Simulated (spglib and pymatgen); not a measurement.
# SrMn$_{7}$O$_{12}$ in Im-3

Space group Im-3 (No. 204); a = b = c = 7.399 Å, α = β = γ = 90.00°

| atom | site | symmetry | x | y | z |
|---|---|---|---|---|---|
| Sr | 2a | m-3. | 0.0000 | 0.0000 | 0.0000 |
| Mn | 8c | .-3. | 0.2500 | 0.2500 | 0.2500 |
| Mn | 6b | mmm.. | 0.0000 | 0.0000 | 0.5000 |
| O | 24g | m.. | 0.0000 | 0.3115 | 0.1805 |

### Question
Which tensor components does the point group allow?

### Answer
```
Quantity                                                                               Result
------------------------  -------------------------------------------------------------------
Point group                                                                               m-3
Centre of inversion                                                                       yes
Chiral (Sohncke) group                                                                     no
Spontaneous polarisation                                                            forbidden
Dielectric tensor                                       1 independent; non-zero ε11, ε22, ε33
Piezoelectric tensor                                                                 all zero
Elastic tensor            3 independent; non-zero C11, C12, C13, C22, C23, C33, C44, C55, C66
```

(Cartesian frame: a along x, b in the xy plane; Voigt indices.)

Coordinates from mp-1105343 of the Materials Project (computed, not measured). Analysis: spglib and pymatgen, 0.01 Å.
